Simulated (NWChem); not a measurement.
System: C2H5ClOSi; SMILES CC(=O)[SiH2]Cl

```xyz
10

C     -1.5884     1.4454    -0.0006
C     -0.0827     1.3387     0.0001
O      0.6537     2.3126     0.0014
Si     0.9028    -0.3248    -0.0008
Cl    -0.3197    -2.0185     0.0007
H     -2.0001     0.9418    -0.8850
H     -2.0032     0.9264     0.8733
H     -1.8913     2.4962     0.0075
H      1.7421    -0.3545    -1.2202
H      1.7446    -0.3541     1.2168
```
Atoms are numbered in this order, from 1.

Results from NWChem. Pople sets run with spherical d functions. Geometry: optimised at B3LYP/6-31G* (spherical d).

Taking TPSS/6-311++G** as the yardstick, which of these has the fewest basis functions while keeping “highest occupied level (eV)” within 0.05 eV of it: TPSS/3-21G; TPSS/6-31G*; TPSS/6-311G**; TPSS/STO-3G; TPSS/6-31+G*?

TPSS/6-31+G* (a larger set in the list lies outside the tolerance).
```tsv
level	basis functions	highest occupied level (eV)	relative time (rough)
TPSS/STO-3G	38	-2.79	1
TPSS/3-21G	63	-5.77	1
TPSS/6-31G*	88	-5.76	3
TPSS/6-31+G*	108	-6.01	5
TPSS/6-311G**	136	-5.94	6
TPSS/6-311++G**	161	-6.04	10
```

The yardstick is one finite set, not the basis-set limit.
